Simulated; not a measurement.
# Sc on V(100): change of the work function

Aim: the work function of V(100) at several coverages of Sc (hollow site), and the dipole that each adsorbate carries.

Program: an electronic-structure code. Level of theory: plane-wave DFT, PBE-D3(BJ), built-in PAW, in the first sound run; inputs show where later runs differ. Results are calculated unless marked as measured.

Most raw output is cut from this account.

**1. Starting point**

The cell holds 5 atoms: 5 V. Its edges and angles: a = 3.020 Å, b = 3.020 Å, c = 24.040 Å, α = 90.0°, β = 90.0°, γ = 90.0°. Vacuum lies along c.

**2. The clean slab**

The bare slab comes first, as the zero from which every change is counted. The two lowest layers are held at bulk places and the upper ones relax. The dipole correction removes the false field that a one-sided slab makes across the periodic vacuum, so each face gets a flat vacuum level of its own.

The input, input.yaml:

```yaml
crystal:
  lattice:
    - [3.02, 0.0, 0.0]
    - [0.0, 3.02, 0.0]
    - [0.0, 0.0, 24.04]
  atoms:
    - { symbol: V, position: [0.0, 0.0, 0.3743760399] }
    - { symbol: V, position: [0.5, 0.5, 0.43718802] }
    - { symbol: V, position: [0.0, 0.0, 0.5] }
    - { symbol: V, position: [0.5, 0.5, 0.56281198] }
    - { symbol: V, position: [0.0, 0.0, 0.6256239601] }
kpoints:
  mp_grid: { grid: [10, 10, 1] }
hamiltonian:
  xc: pbe
  dispersion: d3bj
scf:
  occupations: { method: fermi_dirac, width: 0.1 }
  convergence: { dr2_threshold: 1.0e-08 }
efield:
  axis: 3
  dipole_correction: true
  ramp_position: 0.97
  ramp_width: 0.06
relax:
  f_tol: 0.02
  max_steps: 60
  constraints: [{ sites: [0, 1] }]
output:
  write_potential: true
  write_density: true
  volumetric_format: npy
```

The run is started by

```console
dft run input.yaml --threads 4 --pin off --max-ram 12288MiB --backend cpu --events-out ev --progress --plain --runs-dir out
```

The job ended after 24 s (4 threads of Arm Neoverse V1, shared host; peak memory 0.59 GiB).

This run has no spin polarisation, although V can carry a moment.

Step by step:

| step | energy less that of the first step (eV) | largest force component (eV/Å) |
| --- | --- | --- |
| 1 | 0.0000 | 1.3681 |
| 2 | -0.1806 | 0.5669 |
| 3 | -0.2151 | 0.1161 |
| 4 | -0.2185 | 0.0316 |
| 5 | -0.2185 | 0.0016 |

Forces are held to the 8 operations that the run works with; a distortion that breaks them can't arise in this run.

The atoms that moved most (Å):

| atom | dx | dy | dz | length |
| --- | --- | --- | --- | --- |
| V5 | 0.000 | 0.000 | -0.336 | 0.336 |
| V4 | 0.000 | 0.000 | -0.085 | 0.085 |
| V3 | 0.000 | 0.000 | -0.077 | 0.077 |

This step gave:

```yaml
energy_at_zero_smearing: -14561.4990 eV
work_function_upper_face: 3.712 eV
work_function_lower_face: 3.829 eV
dipole_along_the_normal: 0.005857 e·Å
step_between_the_vacuum_levels: -0.1162 eV
```

Running mean over 1.51 Å of the planar mean; the ramp of the sawtooth is left out. Electron's electrostatic potential energy less the Fermi level against z:

| z (Å) | electron's electrostatic potential energy less the Fermi level (eV) |
| --- | --- |
| 3.0 | 3.83 |
| 3.5 | 3.83 |
| 4.0 | 3.83 |
| 4.5 | 3.83 |
| 5.0 | 3.82 |
| 5.5 | 3.80 |
| 6.0 | 3.74 |
| 6.5 | 3.58 |
| 7.0 | 3.14 |
| 7.5 | 1.85 |
| 8.0 | -1.26 |
| 8.5 | -4.91 |
| 9.0 | -7.40 |
| 9.5 | -7.87 |
| 10.0 | -7.84 |
| 10.5 | -8.02 |
| 11.0 | -8.34 |
| 11.5 | -8.37 |
| 12.0 | -8.11 |
| 12.5 | -7.91 |
| 13.0 | -8.04 |
| 13.5 | -8.97 |
| 14.0 | -9.59 |
| 14.5 | -9.16 |
| 15.0 | -6.50 |
| 15.5 | -2.72 |
| 16.0 | 0.839 |
| 16.5 | 2.76 |
| 17.0 | 3.38 |
| 17.5 | 3.60 |
| 18.0 | 3.67 |
| 18.5 | 3.70 |
| 19.0 | 3.71 |
| 19.5 | 3.71 |
| 20.0 | 3.71 |
| 20.5 | 3.71 |
| 21.0 | 3.71 |

The relaxation took 5 steps and lowered the energy by 0.22 eV; the largest force on the free atoms ends at 0.0016 eV/Å.

The work function of the upper face is 3.71 eV.

**3. The covered slab, k-mesh 4×4×1, coverage 0.111 ML**

System of this step: ScV45 (Sc/V(100)). The cell holds 46 atoms: 45 V and 1 Sc. Its edges and angles: a = 9.060 Å, b = 9.060 Å, c = 26.339 Å, α = 90.0°, β = 90.0°, γ = 90.0°. Vacuum lies along c.

The clean slab as it ended is repeated in the plane and the adsorbate is set on one face; the cell's size fixes the coverage, and the k-mesh shrinks with it to keep the sampling density about even. Adsorbate and upper layers relax, since the dipole depends on the height.

The input, input.yaml:

```yaml
crystal:
  lattice:
    - [9.06, 0.0, 0.0]
    - [0.0, 9.06, 0.0]
    - [0.0, 0.0, 26.3386068317]
  atoms:
    - { symbol: V, position: [0.0, 0.0, 0.3417037225] }
    - { symbol: V, position: [0.1666666667, 0.1666666667, 0.3990340138] }
    - { symbol: V, position: [0.0, 0.0, 0.453435152] }
    - { symbol: V, position: [0.1666666667, 0.1666666667, 0.5104778669] }
    - { symbol: V, position: [0.0, 0.0, 0.5582613262] }
    - { symbol: V, position: [0.0, 0.3333333333, 0.3417037225] }
    - { symbol: V, position: [0.1666666667, 0.5, 0.3990340138] }
    - { symbol: V, position: [0.0, 0.3333333333, 0.453435152] }
[... 34 atom lines left out ...]
    - { symbol: V, position: [0.6666666667, 0.6666666667, 0.453435152] }
    - { symbol: V, position: [0.8333333333, 0.8333333333, 0.5104778669] }
    - { symbol: V, position: [0.6666666667, 0.6666666667, 0.5582613262] }
    - { symbol: Sc, position: [0.1666666667, 0.1666666667, 0.6582962775] }
kpoints:
  mp_grid: { grid: [4, 4, 1] }
hamiltonian:
  xc: pbe
  dispersion: d3bj
scf:
  occupations: { method: fermi_dirac, width: 0.1 }
  convergence: { dr2_threshold: 1.0e-08 }
efield:
  axis: 3
  dipole_correction: true
  ramp_position: 0.97
  ramp_width: 0.06
relax:
  f_tol: 0.02
  max_steps: 60
  constraints:
    - { sites: [0, 1, 5, 6, 10, 11, 15, 16, 20, 21, 25, 26, 30, 31, 35, 36, 40, 41] }
output:
  bader: true
  write_potential: true
  write_density: true
  volumetric_format: npy
```

Wall time 43 min (4 threads); peak memory 8 GiB; 2.8 h of CPU time.

The steps of the relaxation:

| step | energy less that of the first step (eV) | largest force component (eV/Å) |
| --- | --- | --- |
| 1 | 0.0000 | 2.0920 |
| 2 | -0.4510 | 2.0519 |
| 3 | -0.8693 | 1.7720 |
| 4 | -1.1889 | 1.2446 |
| 5 | -1.3859 | 0.8401 |
| 6 | -1.5011 | 0.1755 |
| 7 | -1.5084 | 0.1531 |
| 8 | -1.5126 | 0.0673 |
| 9 | -1.5156 | 0.0242 |
| 10 | -1.5161 | 0.0060 |

The run keeps the 8 symmetry operations that it works with, so distortions that break them were not tested.

The atoms that moved most (Å):

| atom | dx | dy | dz | length |
| --- | --- | --- | --- | --- |
| Sc46 | 0.000 | 0.000 | -0.997 | 0.997 |
| V25 | 0.073 | 0.073 | -0.016 | 0.105 |
| V20 | 0.073 | -0.073 | -0.016 | 0.105 |
| V10 | -0.073 | 0.073 | -0.016 | 0.105 |
| V5 | -0.073 | -0.073 | -0.016 | 0.105 |
| V4 | 0.000 | 0.000 | 0.082 | 0.082 |
| V40 | 0.000 | -0.009 | 0.023 | 0.025 |
| V30 | -0.009 | 0.000 | 0.023 | 0.025 |

Numbers from this step:

```yaml
energy_at_zero_smearing: -133189.6192 eV
work_function_upper_face: 3.386 eV
work_function_lower_face: 3.834 eV
dipole_along_the_normal: 0.2032 e·Å
step_between_the_vacuum_levels: -0.4480 eV
```

Running mean over 1.51 Å of the planar mean; the ramp of the sawtooth is left out. Electron's electrostatic potential energy less the Fermi level against z:

z (Å), electron's electrostatic potential energy less the Fermi level (eV) and a bar from the least value:
```
      3.5       3.83 ##############################
      4.0       3.83 ##############################
      4.5       3.83 ##############################
      5.0       3.82 ##############################
      5.5       3.80 ##############################
      6.0       3.75 ##############################
      6.5       3.59 #############################
      7.0       3.14 ############################
      7.5       1.85 ##########################
      8.0      -1.26 ###################
      8.5      -4.92 ##########
      9.0      -7.40 #####
      9.5      -7.88 ####
     10.0      -7.85 ####
     10.5      -8.05 ###
     11.0      -8.39 ###
     11.5      -8.41 ###
     12.0      -8.12 ###
     12.5      -7.91 ####
     13.0      -8.03 ###
     13.5      -8.93 #
     14.0      -9.54 
     14.5      -9.14 #
     15.0      -6.65 ######
     15.5      -3.33 ##############
     16.0      -0.32 #####################
     16.5       1.41 #########################
     17.0       2.28 ###########################
     17.5       2.91 ############################
     18.0       3.22 #############################
     18.5       3.32 #############################
     19.0       3.36 #############################
     19.5       3.38 #############################
     20.0       3.38 #############################
     20.5       3.39 #############################
     21.0       3.39 #############################
     21.5       3.39 #############################
     22.0       3.39 #############################
     22.5       3.39 #############################
     23.0       3.39 #############################
```

The relaxation took 10 steps and lowered the energy by 1.5 eV; the largest force on the free atoms ends at 0.0060 eV/Å.

The covered face has 3.39 eV, -0.33 eV against the clean one; the bare back face has moved by +0.01 eV, a measure of how thin the slab is.

**4. The covered slab, k-mesh 5×5×1, coverage 0.25 ML**

System of this step: ScV20 (Sc/V(100)). The cell holds 21 atoms: 20 V and 1 Sc. Cell: a = 6.040 Å, b = 6.040 Å, c = 26.339 Å, α = 90.0°, β = 90.0°, γ = 90.0°. Vacuum lies along c.

Another coverage, to see how the dipoles act on each other as their distance changes.

The input, input.yaml:

```yaml
crystal:
  lattice:
    - [6.04, 0.0, 0.0]
    - [0.0, 6.04, 0.0]
    - [0.0, 0.0, 26.3386068317]
  atoms:
    - { symbol: V, position: [0.0, 0.0, 0.3417037225] }
    - { symbol: V, position: [0.25, 0.25, 0.3990340138] }
    - { symbol: V, position: [0.0, 0.0, 0.453435152] }
    - { symbol: V, position: [0.25, 0.25, 0.5104778669] }
    - { symbol: V, position: [0.0, 0.0, 0.5582613262] }
    - { symbol: V, position: [0.0, 0.5, 0.3417037225] }
    - { symbol: V, position: [0.25, 0.75, 0.3990340138] }
    - { symbol: V, position: [0.0, 0.5, 0.453435152] }
    - { symbol: V, position: [0.25, 0.75, 0.5104778669] }
    - { symbol: V, position: [0.0, 0.5, 0.5582613262] }
    - { symbol: V, position: [0.5, 0.0, 0.3417037225] }
    - { symbol: V, position: [0.75, 0.25, 0.3990340138] }
    - { symbol: V, position: [0.5, 0.0, 0.453435152] }
    - { symbol: V, position: [0.75, 0.25, 0.5104778669] }
    - { symbol: V, position: [0.5, 0.0, 0.5582613262] }
    - { symbol: V, position: [0.5, 0.5, 0.3417037225] }
    - { symbol: V, position: [0.75, 0.75, 0.3990340138] }
    - { symbol: V, position: [0.5, 0.5, 0.453435152] }
    - { symbol: V, position: [0.75, 0.75, 0.5104778669] }
    - { symbol: V, position: [0.5, 0.5, 0.5582613262] }
    - { symbol: Sc, position: [0.25, 0.25, 0.6582962775] }
kpoints:
  mp_grid: { grid: [5, 5, 1] }
hamiltonian:
  xc: pbe
  dispersion: d3bj
scf:
  occupations: { method: fermi_dirac, width: 0.1 }
  convergence: { dr2_threshold: 1.0e-08 }
efield:
  axis: 3
  dipole_correction: true
  ramp_position: 0.97
  ramp_width: 0.06
relax:
  f_tol: 0.02
  max_steps: 60
  constraints: [{ sites: [0, 1, 5, 6, 10, 11, 15, 16] }]
output:
  bader: true
  dos: { projected: true, e_range: [-8, 4] }
  write_potential: true
  write_density: true
  volumetric_format: npy
  elf: true
```

The job ended after 6.2 min (4 threads; peak memory 3.5 GiB; 25 min of CPU time).

The steps of the relaxation:

| step | energy less that of the first step (eV) | largest force component (eV/Å) |
| --- | --- | --- |
| 1 | 0.0000 | 2.0184 |
| 2 | -0.4489 | 1.9991 |
| 3 | -0.8590 | 1.7397 |
| 4 | -1.1770 | 1.2276 |
| 5 | -1.3723 | 0.7228 |
| 6 | -1.4413 | 0.1724 |
| 7 | -1.4439 | 0.0456 |
| 8 | -1.4445 | 0.0076 |

The run keeps the 8 symmetry operations that it works with, so distortions that break them were not tested.

The atoms that moved most (Å):

| atom | dx | dy | dz | length |
| --- | --- | --- | --- | --- |
| Sc21 | 0.000 | 0.000 | -0.954 | 0.954 |
| V4 | 0.000 | 0.000 | 0.090 | 0.090 |
| V20 | 0.062 | 0.062 | 0.007 | 0.087 |
| V15 | 0.062 | -0.062 | 0.007 | 0.087 |
| V10 | -0.062 | 0.062 | 0.007 | 0.087 |
| V5 | -0.062 | -0.062 | 0.007 | 0.087 |
| V19 | 0.000 | 0.000 | -0.052 | 0.052 |
| V14 | 0.000 | 0.000 | -0.020 | 0.020 |

Final coordinates:

```cif
data_structure
_symmetry_space_group_name_H-M 'P 1'
_symmetry_Int_Tables_number 1
_cell_length_a 6.0400
_cell_length_b 6.0400
_cell_length_c 26.3386
_cell_angle_alpha 90.000
_cell_angle_beta 90.000
_cell_angle_gamma 90.000
_cell_volume 960.87
loop_
_atom_site_label
_atom_site_type_symbol
_atom_site_fract_x
_atom_site_fract_y
_atom_site_fract_z
_atom_site_occupancy
V1 V 0.00000 0.00000 0.34170 1
V2 V 0.25000 0.25000 0.39903 1
V3 V 0.00179 0.00179 0.45304 1
V4 V 0.25000 0.25000 0.51389 1
V5 V 0.98980 0.98980 0.55852 1
V6 V 0.00000 0.50000 0.34170 1
V7 V 0.25000 0.75000 0.39903 1
V8 V 0.00179 0.49821 0.45304 1
V9 V 0.25000 0.75000 0.50971 1
V10 V 0.98980 0.51020 0.55852 1
V11 V 0.50000 0.00000 0.34170 1
V12 V 0.75000 0.25000 0.39903 1
V13 V 0.49821 0.00179 0.45304 1
V14 V 0.75000 0.25000 0.50971 1
V15 V 0.51020 0.98980 0.55852 1
V16 V 0.50000 0.50000 0.34170 1
V17 V 0.75000 0.75000 0.39903 1
V18 V 0.49821 0.49821 0.45304 1
V19 V 0.75000 0.75000 0.50849 1
V20 V 0.51020 0.51020 0.55852 1
Sc21 Sc 0.25000 0.25000 0.62209 1
```

Numbers from this step:

- energy at zero smearing: -60382.0121 eV
- work function, upper face: 2.963 eV
- work function, lower face: 3.829 eV
- dipole along the normal: 0.1745 e·Å
- step between the vacuum levels: -0.8654 eV

The density of states has structure finer than the step of the table below, so its rows give means over 0.25 eV, whole bins alone (the curve runs from -8 to 1.35 eV). Peaks (eV: height): -1.410: 67.6, -1.230: 75.8, -1.110: 51.5, -0.960: 72.0, -0.870: 58.7, 0.240: 74.2, 0.480: 63.3.

Table of density of states by energy, zero at the Fermi level; means over each step:

| energy (eV) | density of states (states/eV a cell) |
| --- | --- |
| -6.50 | 0 |
| -6.25 | 0.140 |
| -6.00 | 1.37 |
| -5.75 | 1.29 |
| -5.50 | 2.18 |
| -5.25 | 1.59 |
| -5.00 | 0.898 |
| -4.75 | 2.23 |
| -4.50 | 4.57 |
| -4.25 | 2.33 |
| -4.00 | 3.46 |
| -3.75 | 3.17 |
| -3.50 | 9.72 |
| -3.25 | 7.92 |
| -3.00 | 17.0 |
| -2.75 | 24.8 |
| -2.50 | 25.2 |
| -2.25 | 30.4 |
| -2.00 | 23.4 |
| -1.75 | 23.6 |
| -1.50 | 29.6 |
| -1.25 | 33.5 |
| -1.00 | 47.6 |
| -0.75 | 39.3 |
| -0.50 | 38.1 |
| -0.25 | 29.3 |
| 0.00 | 24.8 |
| 0.25 | 42.3 |
| 0.50 | 41.6 |
| 0.75 | 24.5 |
| 1.00 | 21.9 |

Projected DOS per atom over height of the atomic layer and energy from the Fermi level. Layers: V4 V4 V4 V4 V4 Sc from below.

Ten even steps from '_' (0.00 states/eV) to '@' (3.51 states/eV), each cell a mean:
```
**::--..==**
++..::..====
@@----::**%%
==::::::--==
**====--++--
**++++++**==
========++::
::--::--::..
====------..
..--==----..
....::::....
__......____
____________
____________
____________
____________
____________
____________
____________
____________
____________
____________
```
Columns: height of the atomic layer (Å) from 9 to 16.4 (not evenly spaced); rows upwards: energy from the Fermi level (eV) from -7.96 to 1.34.

ELF in the ca plane at fractional y = 0.250, with atoms of V and Sc within 0.2 Å of it. It is the smooth field of the valence electrons, not physical close to the nuclei.

Ten even steps from '0' (0.00) to '9' (0.74), each cell a mean:
```
33445764335666543467655665443210000000000000
45566632222566322224555666542110000000000000
67787327984254279842466654321000000000000000
78886239996242399961366653211000000000000000
67886328996253389951466654321000000000000000
56677524653365246533566655432100000000000000
34456652224666422246655666543210000000000000
33345776456655654577656543332211000000000000
33445764335665543357765221111121000000000000
45566632323466322324763365310111100000000000
67887427984255258852543889820011100000000000
78986239996144289982325835940011100000000000
68886328996254279972434867940011100000000000
56777524653365235633652689510011100000000000
34456652124666421236873222101111100000000000
33345776557655665577765432122221000000000000
```
Columns run along c (16.0 Å, from fractional 0.29 to 0.89 of the cell), rows up along a (6.0 Å). Atoms in or near the plane, at fractional coordinates: V at (0.40, 0.25), V at (0.51, 0.25), V at (0.40, 0.75), V at (0.51, 0.75), Sc at (0.62, 0.25).

Valence density in the ca plane at fractional y = 0.250, with atoms of V and Sc within 0.2 Å of it. It is the smooth field of the valence electrons, not physical close to the nuclei.

Values in units of 1e0 e/Å³, 9 rows by 16 columns, each cell a mean:
```
0.0 0.2 0.3 0.4 0.3 0.3 0.4 0.2 0.1 0.0 0.0 0.0 0.0 0.0 0.0 0.0
0.0 0.1 2.1 5.1 0.3 3.0 4.2 0.2 0.1 0.0 0.0 0.0 0.0 0.0 0.0 0.0
0.0 0.1 2.8 6.8 0.3 3.9 5.6 0.2 0.1 0.0 0.0 0.0 0.0 0.0 0.0 0.0
0.0 0.2 0.4 0.6 0.3 0.5 0.6 0.2 0.1 0.0 0.0 0.0 0.0 0.0 0.0 0.0
0.0 0.2 0.2 0.3 0.2 0.2 0.3 0.2 0.1 0.1 0.0 0.0 0.0 0.0 0.0 0.0
0.0 0.2 0.8 1.6 0.3 0.8 1.6 0.3 1.0 1.0 0.0 0.0 0.0 0.0 0.0 0.0
0.0 0.1 3.4 8.3 0.3 3.5 8.2 0.3 3.7 3.9 0.1 0.0 0.0 0.0 0.0 0.0
0.0 0.1 1.2 2.7 0.3 1.2 2.7 0.3 1.6 1.7 0.0 0.0 0.0 0.0 0.0 0.0
0.0 0.2 0.3 0.3 0.2 0.2 0.3 0.2 0.2 0.1 0.0 0.0 0.0 0.0 0.0 0.0
```
Columns run along c (16.0 Å, from fractional 0.29 to 0.89 of the cell), rows up along a (6.0 Å). Atoms in or near the plane, at fractional coordinates: V at (0.40, 0.25), V at (0.51, 0.25), V at (0.40, 0.75), V at (0.51, 0.75), Sc at (0.62, 0.25).

Electrostatic potential energy in the ca plane at fractional y = 0.250, with atoms of V and Sc within 0.2 Å of it. With pseudopotentials it is smooth inside the atoms' cores, unlike the true potential.

Values in eV, 9 rows by 16 columns, each cell a mean:
```
  5   4   0  -3   3  -1  -2   4   6   5   6   6   6   6   6   6
  6   5 -15 -24   0 -18 -22   4   7   7   6   6   6   6   6   6
  6   5 -17 -24   0 -20 -23   3   7   7   6   6   6   6   6   6
  5   4  -2  -8   3  -4  -6   4   6   6   6   6   6   6   6   6
  5   3   3   3   4   4   3   4   3   2   4   5   6   6   6   6
  6   5  -7 -16   3  -7 -15   2 -12 -14   2   5   6   6   6   6
  7   5 -18 -24  -1 -18 -24  -2 -24 -25   0   5   6   6   6   6
  6   5 -11 -20   2 -11 -20   1 -16 -18   1   5   6   6   6   6
  5   3   3   1   4   3   2   4   1   0   4   5   6   6   6   6
```
Columns run along c (16.0 Å, from fractional 0.29 to 0.89 of the cell; values clipped at the 3rd and 97th percentile), rows up along a (6.0 Å). Atoms in or near the plane, at fractional coordinates: V at (0.40, 0.25), V at (0.51, 0.25), V at (0.40, 0.75), V at (0.51, 0.75), Sc at (0.62, 0.25).

The relaxation took 8 steps and lowered the energy by 1.4 eV; the largest force on the free atoms ends at 0.0076 eV/Å.

By hand: a sheet of dipoles makes a step −p/(ε₀A) in the electron's potential. With e/ε₀ = 180.95 V·Å, p = 0.1745 e·Å and A = 36.48 Å², that is −180.95 × (0.1745) / 36.48 = -0.865 eV, and the two vacuum levels of the run differ by -0.865 eV.

The covered face has 2.96 eV, -0.75 eV against the clean one; the bare back face has moved by -0.00 eV, a measure of how thin the slab is.

**5. The covered slab, k-mesh 5×5×1, coverage 0.5 ML**

System of this step: ScV10 (Sc/V(100)). The cell holds 22 atoms: 20 V and 2 Sc. Cell: a = 6.040 Å, b = 6.040 Å, c = 26.339 Å, α = 90.0°, β = 90.0°, γ = 90.0°. Vacuum lies along c.

Changes to input.yaml since step 4:

```diff
@@ -27,2 +27,3 @@
     - { symbol: Sc, position: [0.25, 0.25, 0.6582962775] }
+    - { symbol: Sc, position: [0.75, 0.75, 0.6582962775] }
 kpoints:
@@ -50,2 +51 @@
   volumetric_format: npy
-  elf: true
```

The job ended after 6.1 min (4 threads; peak memory 3.7 GiB).

Relaxation path:

| step | energy less that of the first step (eV) | largest force component (eV/Å) |
| --- | --- | --- |
| 1 | 0.0000 | 1.6516 |
| 2 | -0.8038 | 1.6978 |
| 3 | -1.5281 | 1.3923 |
| 4 | -1.9874 | 0.6692 |
| 5 | -2.1535 | 0.2498 |
| 6 | -2.1717 | 0.1057 |
| 7 | -2.1736 | 0.0170 |

Forces are held to the 16 operations that the run works with; a distortion that breaks them can't arise in this run.

The atoms that moved most (Å):

| atom | dx | dy | dz | length |
| --- | --- | --- | --- | --- |
| Sc22 | 0.000 | 0.000 | -0.821 | 0.821 |
| Sc21 | 0.000 | 0.000 | -0.821 | 0.821 |
| V19 | 0.000 | 0.000 | 0.056 | 0.056 |
| V4 | 0.000 | 0.000 | 0.056 | 0.056 |
| V14 | 0.000 | 0.000 | -0.040 | 0.040 |
| V9 | 0.000 | 0.000 | -0.040 | 0.040 |
| V10 | 0.000 | 0.000 | 0.011 | 0.011 |
| V5 | 0.000 | 0.000 | 0.011 | 0.011 |

The relaxed structure:

```xyz
22
Lattice="6.0400 0.0000 0.0000 0.0000 6.0400 0.0000 0.0000 0.0000 26.3386" Properties=species:S:1:pos:R:3
V     0.0000    0.0000    9.0000
V     1.5100    1.5100   10.5100
V     0.0000    0.0000   11.9334
V     1.5100    1.5100   13.5016
V     0.0000    0.0000   14.7149
V     0.0000    3.0200    9.0000
V     1.5100    4.5300   10.5100
V     0.0000    3.0200   11.9334
V     1.5100    4.5300   13.4050
V     0.0000    3.0200   14.7149
V     3.0200    0.0000    9.0000
V     4.5300    1.5100   10.5100
V     3.0200    0.0000   11.9334
V     4.5300    1.5100   13.4050
V     3.0200    0.0000   14.7149
V     3.0200    3.0200    9.0000
V     4.5300    4.5300   10.5100
V     3.0200    3.0200   11.9334
V     4.5300    4.5300   13.5016
V     3.0200    3.0200   14.7149
Sc    1.5100    1.5100   16.5172
Sc    4.5300    4.5300   16.5172
```

The relaxation took 7 steps and lowered the energy by 2.2 eV; the largest force on the free atoms ends at 0.017 eV/Å.

The covered face has 2.58 eV, -1.14 eV against the clean one; the bare back face has moved by -0.00 eV, a measure of how thin the slab is.

[end of part 1 of 2]

[Logs are printed without paths, hosts, clocks, repeated set-up lines and the standing remarks that a program may print on its own settings, such as how far it seeks lower states.]

[Hosts, paths, dates, database ids (printed as entryN), source tags and the programs' standing remarks are cut or masked in the printed files.]

[Maps of the electrostatic potential energy from the program leave out the sawtooth potential of an applied field or a dipole correction, so their vacuum need not be flat; planar profiles and work functions include it.]

[The density of states shown here was stored with 400 of the rows of the run's finer table, so its peaks can read low, often by over a quarter, or be missed, and its means over a window can be off by a tenth or more.]
